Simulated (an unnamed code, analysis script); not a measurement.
## Collinear and non-collinear states of ZrMnP

Wanted: the lowest arrangement of moments that fits this cell of ZrMnP.

Main program and level: unnamed code; PBEsol, PAW set soft_1 (files made for PBE).

## Step 1: Starting point

The structure is orthorhombic, space group Pnma (No. 62). Conventional cell: a = 6.448 Å, b = 3.631 Å, c = 7.588 Å, α = 90.00°, β = 90.00°, γ = 90.00°. Zr has 5 P at 2.67 to 2.75 Å and 5 Mn at 2.91 to 2.99 Å nearest. Nearest to Mn lie 4 P at 2.40 to 2.51 Å and 2 Mn at 2.67 Å and 5 Zr at 2.91 to 2.99 Å. Nearest to P lie 4 Mn at 2.40 to 2.51 Å and 5 Zr at 2.67 to 2.75 Å. Farther neighbours are not listed.

Structure file:

```cif
data_structure
_symmetry_space_group_name_H-M 'P 1'
_symmetry_Int_Tables_number 1
_cell_length_a 3.6314
_cell_length_b 6.4484
_cell_length_c 7.5877
_cell_angle_alpha 90.000
_cell_angle_beta 90.000
_cell_angle_gamma 90.000
_cell_volume 177.68
loop_
_atom_site_label
_atom_site_type_symbol
_atom_site_fract_x
_atom_site_fract_y
_atom_site_fract_z
_atom_site_occupancy
Zr1 Zr 0.75000 0.96700 0.67611 1
Zr2 Zr 0.75000 0.46700 0.82389 1
Zr3 Zr 0.25000 0.53300 0.17611 1
Zr4 Zr 0.25000 0.03300 0.32389 1
Mn5 Mn 0.25000 0.13479 0.94010 1
Mn6 Mn 0.75000 0.36521 0.44010 1
Mn7 Mn 0.25000 0.63479 0.55990 1
Mn8 Mn 0.75000 0.86521 0.05990 1
P9 P 0.75000 0.23485 0.12775 1
P10 P 0.75000 0.73485 0.37225 1
P11 P 0.25000 0.76515 0.87225 1
P12 P 0.25000 0.26515 0.62775 1
```

The cell comes from the Materials Project, a database of computed structures, and the real compound, where it exists, may take another one.

The cell of this run holds 12 atoms, 4 of them with a starting moment; values «a cell» refer to the cell of the run in question.

## Step 2: The collinear state

The work starts on two spin channels, which tell the size of the moments.

File input.yaml:

```yaml
crystal:
  lattice:
    - [0.0, -3.63143121, 0.0]
    - [-6.4484385102, 0.0, 0.0]
    - [0.0, 0.0, -7.5877317903]
  atoms:
    - { symbol: Zr, position: [0.75, 0.96700388, 0.67611411] }
    - { symbol: Zr, position: [0.75, 0.46700388, 0.82388589] }
    - { symbol: Zr, position: [0.25, 0.53299612, 0.17611411] }
    - { symbol: Zr, position: [0.25, 0.03299612, 0.32388589] }
    - { symbol: Mn, position: [0.25, 0.13478916, 0.94009855], spin: 3.5 }
    - { symbol: Mn, position: [0.75, 0.36521084, 0.44009855], spin: 3.5 }
    - { symbol: Mn, position: [0.25, 0.63478916, 0.55990145], spin: 3.5 }
    - { symbol: Mn, position: [0.75, 0.86521084, 0.05990145], spin: 3.5 }
    - { symbol: P, position: [0.75, 0.23485368, 0.12774784] }
    - { symbol: P, position: [0.75, 0.73485369, 0.37225216] }
    - { symbol: P, position: [0.25, 0.76514632, 0.87225216] }
    - { symbol: P, position: [0.25, 0.26514632, 0.62774784] }
magnetization:
  spin_polarized: true
kpoints:
  mp_grid: { grid: [6, 4, 4] }
hamiltonian:
  xc: pbesol
  pseudopotentials: { kind: paw, paw: { folder: soft_1 }, xc_functional: pbe }
scf:
  occupations: { method: fermi_dirac, width: 0.05 }
  max_iter: 120
  convergence: { dr2_threshold: 1.0e-08 }
  lower_state_search: "off"
output:
  write_density: true
  write_potential: true
  elf: true
  volumetric_format: npy
```

Launch:

```
> dft run input.yaml --threads 2 --pin off --max-ram 5632MiB --backend cpu --events-out ev --progress --plain --runs-dir out
```

Numbers of over 12 decimals in the logs are rounded to 6 here.

The log of the run:

```text
Engine: dft, aarch64-unknown-linux-gnu
Pseudopotentials: kind: paw
Pseudopotential: Zr, paw, valence charge 12, recommended cutoff 420 eV (normal), soft_1/Zr.paw
Pseudopotential: Mn, paw, valence charge 15, recommended cutoff 420 eV (normal), soft_1/Mn.paw
Pseudopotential: P, paw, valence charge 5, recommended cutoff 420 eV (normal), soft_1/P.paw
Functional definition: PBEsol
  exchange = pbesol_x
  correlation = pbesol_c
Crystal: 12 atoms, lattice volume = 177.682 Å³
Basis set: ecut = 420 eV, 3473 PW (Γ)
Bands: 86, of which v1, the nominal top of the filled ones, is band 64 counted from 1 (63 counted from 0)
Symmetry: 8 space group operations
Space group: Pnma (ITA 62), of the structure as read, at distance tolerance 5.6e-5 Å
Magnetic group: BNS 62.441 (UNI 539), of the structure as read, at distance tolerance 5.6e-5 Å
k-points: 36 of 96
Non-local potential: Zr, projectors of the file, l = 0: 3, l = 1: 2, l = 2: 2, l = 3: 1
Non-local potential: Mn, projectors of the file, l = 0: 3, l = 1: 2, l = 2: 3, l = 3: 1
Non-local potential: P, projectors of the file, l = 0: 2, l = 1: 2, l = 2: 1
PAW form: soft (Blöchl's): semilocal exchange-correlation on the pseudo side does not see the compensation charge
PAW frozen core: Zr, regenerated for the run's functional, and the local potential with it (the file was generated under x = pbe(κ = 0.804, μ = 0.219515), c = pbe(β = 0.066725))
PAW frozen core: Mn, regenerated for the run's functional, and the local potential with it (the file was generated under x = pbe(κ = 0.804, μ = 0.219515), c = pbe(β = 0.066725))
PAW frozen core: P, regenerated for the run's functional, and the local potential with it (the file was generated under x = pbe(κ = 0.804, μ = 0.219515), c = pbe(β = 0.066725))
PAW one-centre angular grid: Zr, 590 points (default); XC on 64 Gauss nodes
PAW one-centre angular grid: Mn, 590 points (default); XC on 64 Gauss nodes
PAW one-centre angular grid: P, 110 points (default); XC on 64 Gauss nodes
Initial density: superposition of atomic densities (chi_scale 0.1, normalization cell, long waves kept (reshape's long-wave potential 0.00 eV rms))
Starting moments: Σ|m| = 14 μB on 4 of 12 sites
Initial wavefunctions: pseudopotential atomic-orbital guess
Functional: x = pbesol(κ = 0.804, μ = 0.123457), c = pbesol(β = 0.046)
SCF iter   1: F=—  HF=-34965.725072 eV  |F-HF|=—  |Δ(HF+E_count)|=         —  Δρ=1.06e-1 (↑2.83e-2 ↓1.06e-1)  dr2=3.94e1  dr2_m=3.54e0  M=8.451 μB ∫|m|=10.581 μB  β_m=0.30  ethr=3.10e-3  ⟨swp⟩=6.0  Hψ=23060  notcnv=0  defer=10
preconditioner: auto → Kerker (q_TF=auto, 2.583 Å⁻¹)  [metal: Δε(μ)=0.033 eV  Ē_g=12.588 eV  σ=0.050 eV  W_gap=0.16  n_scr=48 (ndim 8)  ℏωp=26.1 eV  f_vac=0.000  D(μ)=5.36/eV (n_scr^D=38)]
spin=Collinear: Kerker preconditioning applied to the charge; magnetization (m = ρ↑ − ρ↓) channel mixes plain (no charge-response kernel on spin).
SCF iter   2: F=—  HF=-34963.387460 eV  |F-HF|=—  |Δ(HF+E_count)|=    2.34e0  Δρ=7.17e-2 (↑7.17e-2 ↓2.89e-2)  dr2=3.36e0  dr2_m=3.75e0  M=8.566 μB ∫|m|=11.187 μB  β_m=0.30  ethr=3.10e-3  ⟨swp⟩=3.0  Hψ=12797  notcnv=0  defer=730
SCF iter   3: F=—  HF=-34963.121069 eV  |F-HF|=—  |Δ(HF+E_count)|=   2.66e-1  Δρ=3.98e-2 (↑3.09e-2 ↓3.98e-2)  dr2=1.90e0  dr2_m=1.87e0  M=8.387 μB ∫|m|=10.930 μB  β_m=0.30  ethr=2.62e-3  ⟨swp⟩=2.4  Hψ=8944  notcnv=0  defer=692
Mixer restart at iter 3: flushing history
spin-set hold released at iteration 3 (the charge has settled, or the pull on large starting moments outlasts its swing): the magnetisation degrees of freedom join the quasi-Newton model from the next iteration; the mixer history was flushed
SCF iter   4: F=—  HF=-34963.124599 eV  |F-HF|=—  |Δ(HF+E_count)|=   3.53e-3  Δρ=2.98e-2 (↑2.98e-2 ↓2.65e-2)  dr2=6.44e-1  dr2_m=1.19e0  M=8.275 μB ∫|m|=10.696 μB  β_m=0.65  ethr=1.48e-3  ⟨swp⟩=1.5  Hψ=5916  notcnv=0  defer=690
SCF iter   5: F=—  HF=-34963.931651 eV  |F-HF|=—  |Δ(HF+E_count)|=   8.07e-1  Δρ=3.51e-2 (↑2.82e-2 ↓3.51e-2)  dr2=8.18e0  dr2_m=2.71e-2  M=8.032 μB ∫|m|=9.874 μB  β_m=0.37  ethr=5.03e-4  ⟨swp⟩=2.9  Hψ=11634  notcnv=0  defer=690  recentre
SCF iter   6: F=—  HF=-34963.222865 eV  |F-HF|=—  |Δ(HF+E_count)|=   7.09e-1  Δρ=1.30e-2 (↑1.30e-2 ↓2.79e-3)  dr2=2.00e-1  dr2_m=9.06e-2  M=7.989 μB ∫|m|=9.874 μB  β_m=0.57  ethr=5.03e-4  ⟨swp⟩=3.0  Hψ=12862  notcnv=0  defer=728
SCF iter   7: F=—  HF=-34963.228971 eV  |F-HF|=—  |Δ(HF+E_count)|=   6.11e-3  Δρ=1.46e-3 (↑1.06e-3 ↓1.46e-3)  dr2=1.42e-3  dr2_m=2.40e-3  M=7.875 μB ∫|m|=9.469 μB  β_m=0.72  ethr=1.56e-4  ⟨swp⟩=2.2  Hψ=7567  notcnv=0  defer=728
SCF iter   8: F=—  HF=-34963.231138 eV  |F-HF|=—  |Δ(HF+E_count)|=   2.17e-3  Δρ=1.07e-3 (↑4.65e-4 ↓1.07e-3)  dr2=4.11e-3  dr2_m=2.42e-4  M=7.857 μB ∫|m|=9.365 μB  β_m=0.86  ethr=1.11e-6  ⟨swp⟩=2.0  Hψ=8898  notcnv=0  defer=728
SCF iter   9: F=—  HF=-34963.231373 eV  |F-HF|=—  |Δ(HF+E_count)|=   2.35e-4  Δρ=2.50e-4 (↑2.50e-4 ↓8.40e-5)  dr2=8.88e-5  dr2_m=3.75e-5  M=7.849 μB ∫|m|=9.315 μB  β_m=0.93  ethr=1.11e-6  ⟨swp⟩=2.0  Hψ=7020  notcnv=0  defer=728
SCF iter  10: F=—  HF=-34963.231401 eV  |F-HF|=—  |Δ(HF+E_count)|=   2.76e-5  Δρ=1.49e-4 (↑1.49e-4 ↓1.11e-4)  dr2=1.54e-4  dr2_m=7.53e-7  M=7.845 μB ∫|m|=9.298 μB  β_m=0.93  ethr=6.94e-8  ⟨swp⟩=2.0  Hψ=7488  notcnv=0  defer=728
SCF iter  11: F=—  HF=-34963.231390 eV  |F-HF|=—  |Δ(HF+E_count)|=   1.01e-5  Δρ=1.22e-5 (↑6.03e-6 ↓1.22e-5)  dr2=5.92e-7  dr2_m=4.31e-8  M=7.845 μB ∫|m|=9.296 μB  β_m=0.87  ethr=6.94e-8  ⟨swp⟩=2.0  Hψ=6253  notcnv=0  defer=728
SCF iter  12: F=—  HF=-34963.231393 eV  |F-HF|=—  |Δ(HF+E_count)|=   2.20e-6  Δρ=2.92e-6 (↑2.92e-6 ↓1.65e-6)  dr2=2.45e-8  dr2_m=3.28e-9  M=7.845 μB ∫|m|=9.297 μB  β_m=0.92  ethr=4.63e-10  ⟨swp⟩=2.2  Hψ=9155  notcnv=0  defer=728
SCF iter  13: F=—  HF=-34963.231393 eV  |F-HF|=—  |Δ(HF+E_count)|=   3.01e-9  Δρ=2.27e-6 (↑2.27e-6 ↓7.81e-7)  dr2=1.97e-8  dr2_m=1.03e-9  M=7.845 μB ∫|m|=9.297 μB  β_m=0.96  ethr=7.81e-12  ⟨swp⟩=10.1  Hψ=19909  notcnv=0
iter 14 met the thresholds in force, and the SCF goes on: an eigenvalue changes by 0.20 meV, over its tolerance of 0.16 meV (output.eigenvalues, Limitations)
SCF iter  14: F=-34963.231393 eV  HF=-34963.231393 eV  |F-HF|=4.40e-9  |Δ(HF+E_count)|=  9.09e-10  Δρ=1.06e-6 (↑1.06e-6 ↓4.56e-7)  dr2=4.57e-9  dr2_m=1.56e-10  M=7.845 μB ∫|m|=9.297 μB  β_m=0.74  ethr=7.81e-12  ⟨swp⟩=1.0  Hψ=12263  notcnv=0
SCF iter  15: F=-34963.231393 eV  HF=-34963.231393 eV  |F-HF|=7.28e-12  |Δ(HF+E_count)|=  3.78e-10  Δρ=5.07e-8 (↑4.44e-8 ↓5.07e-8)  dr2=9.71e-12  dr2_m=8.94e-13  M=7.845 μB ∫|m|=9.297 μB  ethr=3.57e-12  ⟨swp⟩=1.0  Hψ=12505  notcnv=0
SCF 1 converged in 15 iterations: F = -34963.231393 eV  dr2 = 9.71e-12
  greatest PAW one-centre occupation: 1.000 electrons in one spin orbital (limit 2), on the Mn atom at site 7 (counted from 0), in its partial waves of l = 1
SCF converged after 15 iterations
an eigenvalue changed by more than its tolerance at an iteration that met the thresholds in force, so the SCF went on 1 time: the last check found none over its tolerance
Magnetization: 7.8454 μB (67.9227 up, 60.0773 down)
Absolute magnetization: 9.3046 μB (∫|ρ↑−ρ↓|, with the PAW one-centre terms)
Spin contamination: 0.4958 ħ² per cell (⟨S²⟩ above its minimum at these occupations)
Per-site moments (μB) at R_I (Å): [(-0.069486, 1.101284), (-0.069486, 1.101284), (-0.069486, 1.101284), (-0.069486, 1.101284), (1.976599, 0.988321), (1.976599, 0.988321), (1.976599, 0.988321), (1.976599, 0.988321), (-0.017120, 0.988321), (-0.017120, 0.988321), (-0.017120, 0.988321), (-0.017120, 0.988321)]
Free energy (F): -34963.231393 eV
Harris-Foulkes:  -34963.231393 eV  (|F-HF|=7.28e-12)
Internal energy: -34963.191740 eV  (E = F + TS)
E sigma→0 (E₀):  -34963.211566 eV
Entropy (-TS):   -0.039653 eV (-3.304 meV/atom)
Fermi energy:    15.946564 eV
--- Per-component energies (eV) ---
  E_band       = -1007.725009
  E_kinetic    = 2843.003560
  E_local      = -11865.981414  (includes V_loc(G=0)·N_el)
  E_nonlocal   = 2268.235328
  E_hartree    = 4555.824020
  E_xc         = -1352.939188
  E_vxc        = -1551.870818  (∫ρ·V_xc dr)
  E_paw        = -19004.721483  (= ΣΔE_a)
  E_vpaw       = -1812.759950  (= ΣTr[D̂ρ^β])
  E_aug_tail   = 0.000289  (compensation charges beyond the density's cutoff)
  E_ewald      = -12408.138722
  E_core_change = 1.525871  (= ΣΔE_core)
  E_smearing   = -0.039653  (= −TS)
  E_closure    = 0.000000  (closes the sum)
  Σ components = -34963.231393   (vs F -34963.231393, Δ=0.00e0)
--- Band table (eV; the first three rows and the last of 72) ---
  k-point 0 ↑: bands = [... 60 lower, 14.8867, 14.9804, 15.0751, 15.1992, 15.3730, 15.4795, 15.5809, 16.1185, ... 18 higher]
  k-point 1 ↑: bands = [... 60 lower, 14.6767, 14.9555, 15.0705, 15.2454, 15.4710, 15.5002, 15.7192, 16.0354, ... 18 higher]
  k-point 2 ↑: bands = [... 60 lower, 14.5765, 14.5765, 15.2803, 15.2803, 15.4592, 15.4592, 15.9659, 15.9659, ... 18 higher]
  k-point 35 ↓: bands = [... 60 lower, 16.5743, 16.5743, 16.5743, 16.5743, 16.8751, 16.8751, 16.8751, 16.8751, ... 18 higher]
```

The job ended after 77 s (2 threads of Arm Neoverse V1, shared host; peak memory 0.97 GiB; 2.5 min of CPU time).

Spin moment in the atom's sphere by atom:

| atom | spin moment in the atom's sphere (μB) |
| --- | --- |
| Zr1 | -0.07 |
| Zr2 | -0.07 |
| Zr3 | -0.07 |
| Zr4 | -0.07 |
| Mn5 | 1.98 |
| Mn6 | 1.98 |
| Mn7 | 1.98 |
| Mn8 | 1.98 |
| P9 | -0.02 |
| P10 | -0.02 |
| P11 | -0.02 |
| P12 | -0.02 |

Tables count atoms from 1; parts of the log count from 0.

The run ends ferromagnetic, with a net moment of 7.84 μB a cell. Only this order was typed.

Spin density in the bc plane at fractional x = 0.250, with atoms of Zr and Mn and P within 0.2 Å of it.

Values in e/Å³, 11 rows by 16 columns, each cell a mean:
```
0.3 1.6 3.0 1.2 0.2 0.0 0.0 0.0 0.0 0.0 0.0 0.0 0.0 0.0 0.0 0.0
0.1 0.3 0.6 0.3 0.1 0.0 0.0 0.0 0.0 0.0 0.0 0.0 0.0 0.0 0.0 0.0
0.0 0.0 0.0 0.0 0.0 0.0 0.0 0.0 0.0 0.0 0.0 0.0 0.0 0.0 0.0 0.0
0.0 0.0 0.0 0.0 0.0 0.0 0.0 0.0 0.1 0.1 0.3 0.2 0.0 0.0 0.0 0.0
0.0 0.0 0.0 0.0 0.0 0.0 0.0 0.0 0.3 1.5 2.8 1.1 0.2 0.0 0.0 0.0
0.0 0.0 0.0 0.0 0.0 0.0 0.0 0.0 0.1 0.6 0.9 0.4 0.1 0.0 0.0 0.0
0.0 0.0 0.0 0.0 0.0 0.0 0.0 0.0 0.0 0.0 0.0 0.0 0.0 0.0 0.0 0.0
0.0 0.0 0.0 0.0 0.0 0.0 0.0 0.0 0.0 0.0 0.0 0.0 0.0 0.0 0.0 0.0
0.0 0.0 0.0 0.0 0.0 0.0 0.0 0.0 0.0 0.0 0.0 0.0 0.0 0.0 0.0 0.0
0.0 0.0 0.0 0.0 0.0 0.0 0.0 0.0 0.0 0.0 0.0 0.0 0.0 0.0 0.0 0.0
0.1 0.3 0.5 0.2 0.1 0.0 0.0 0.0 0.0 0.0 0.0 0.0 0.0 0.0 0.0 0.0
```
Columns run along b (6.4 Å), rows up along c (7.6 Å). Atoms in or near the plane, at fractional coordinates: Zr at (0.53, 0.18), Zr at (0.03, 0.32), Mn at (0.13, 0.94), Mn at (0.63, 0.56), P at (0.77, 0.87), P at (0.27, 0.63).

Valence density in the bc plane at fractional x = 0.250, with atoms of Zr and Mn and P within 0.2 Å of it. It is the smooth field of the valence electrons, not physical close to the nuclei.

Ten steps, logarithmic in the rise over the least value, from '_' (0 e/Å³) to '@' (21 e/Å³), each cell a mean:
```
--%%@@@@++..__________..::::::::....
--##@@@@++..________..::::....::::..
::++##**--..________..::::____::::..
..::::::....__________::::::::::::..
____..........________..::::::::..__
____..::::::::..______..........____
__..::::::..::::....::--::....______
__..::::____::::..::++##**--..______
__..::::....::::..==##@@@@++..______
____..::::::::....==##@@@@++..______
__............____::++****--..______
----::..____________..::::..____..::
**++==::________________________::++
****++--______________________..--**
****++--________::----..______..--**
++++==..______::==++++==..______::==
--::..________--******++::________..
____________..--******++::__________
______________::==++++==..__________
__::::::..____..::----::..__________
::++****--..________............____
```
Columns run along b (6.4 Å), rows up along c (7.6 Å). Atoms in or near the plane, at fractional coordinates: Zr at (0.53, 0.18), Zr at (0.03, 0.32), Mn at (0.13, 0.94), Mn at (0.63, 0.56), P at (0.77, 0.87), P at (0.27, 0.63).

ELF in the bc plane at fractional x = 0.250, with atoms of Zr and Mn and P within 0.2 Å of it. It is the smooth field of the valence electrons, not physical close to the nuclei.

Ten even steps from '0' (0.01) to '9' (0.79), each cell a mean:
```
279842454458987873
269842454579821684
245422443479600595
322224542369833796
434578753357999985
357999985433578753
369732796322224542
479600595246522443
589821784269842454
458987873269842454
123677653245522332
653235443222223224
997223443332333148
469513322222232169
569513213553122169
997212148998212138
542122169569513212
222232169569413322
332233148997223443
222223224652245443
245522332123687653
```
Columns run along b (6.4 Å), rows up along c (7.6 Å). Atoms in or near the plane, at fractional coordinates: Zr at (0.53, 0.18), Zr at (0.03, 0.32), Mn at (0.13, 0.94), Mn at (0.63, 0.56), P at (0.77, 0.87), P at (0.27, 0.63).

## Step 3: Mesh refined

Levels at the Fermi energy are partly filled, so moments and energy differences can hang on the k-mesh, and the state is solved again on a denser one.

input.yaml, the sections that differ from step 2:

```yaml
crystal:
  lattice:
    - [0.0, -3.63143121, 0.0]
    - [-6.4484385102, 0.0, 0.0]
    - [0.0, 0.0, -7.5877317903]
  atoms:
    - { symbol: Zr, position: [0.75, 0.96700388, 0.67611411] }
    - { symbol: Zr, position: [0.75, 0.46700388, 0.82388589] }
    - { symbol: Zr, position: [0.25, 0.53299612, 0.17611411] }
    - { symbol: Zr, position: [0.25, 0.03299612, 0.32388589] }
    - { symbol: Mn, position: [0.25, 0.13478916, 0.94009855], spin: 1.98 }
    - { symbol: Mn, position: [0.75, 0.36521084, 0.44009855], spin: 1.98 }
    - { symbol: Mn, position: [0.25, 0.63478916, 0.55990145], spin: 1.98 }
    - { symbol: Mn, position: [0.75, 0.86521084, 0.05990145], spin: 1.98 }
    - { symbol: P, position: [0.75, 0.23485368, 0.12774784] }
    - { symbol: P, position: [0.75, 0.73485369, 0.37225216] }
    - { symbol: P, position: [0.25, 0.76514632, 0.87225216] }
    - { symbol: P, position: [0.25, 0.26514632, 0.62774784] }
kpoints:
  mp_grid: { grid: [11, 6, 5] }
basis:
  ecutwfc: 420.0
checkpoint:
  read: start
  write: ck
  compress: false
  write_wavefunctions: false
  write_every: 100000
# magnetization, hamiltonian, scf: as in step 2
# output: removed
```

Launch:

```
> dft run input.yaml --threads 4 --pin off --max-ram 11264MiB --backend cpu --events-out ev --progress --plain --runs-dir out
```

The log of the run:

```text
[...]
Free energy (F): -34963.237592 eV
[...]
Internal energy: -34963.203165 eV  (E = F + TS)
E sigma→0 (E₀):  -34963.220379 eV
Entropy (-TS):   -0.034427 eV (-2.869 meV/atom)
Fermi energy:    15.948113 eV
[...]
[key lines of the parts left out:]
SCF converged after 7 iterations
Magnetization: 7.8691 μB (67.9345 up, 60.0655 down)
```

Elapsed: 36 s, on 4 threads; peak memory 1.5 GiB.

Spin moment in the atom's sphere by atom:

| atom | spin moment in the atom's sphere (μB) |
| --- | --- |
| Zr1 | -0.07 |
| Zr2 | -0.07 |
| Zr3 | -0.07 |
| Zr4 | -0.07 |
| Mn5 | 1.98 |
| Mn6 | 1.98 |
| Mn7 | 1.98 |
| Mn8 | 1.98 |
| P9 | -0.02 |
| P10 | -0.02 |
| P11 | -0.02 |
| P12 | -0.02 |

The run ends ferromagnetic, with a net moment of 7.87 μB a cell, against 7.84 μB on the first mesh.

Signs and angles in the names of the patterns follow the order of the magnetic atoms in the input, which need not be their order in space.

In the spinor runs that follow the search for lower states is off.

[end of part 1 of 3]

[Logs and program files are shortened in this print: banners, set-up blocks, solver, clock and traceback lines can be left out without a mark of their own.]

[Logs are printed without paths, hosts, clocks, repeated set-up lines and the standing remarks that a program may print on its own settings, such as how far it seeks lower states.]

[Hosts, paths, dates, database ids (printed as entryN), source tags and the programs' standing remarks are cut or masked in the printed files.]
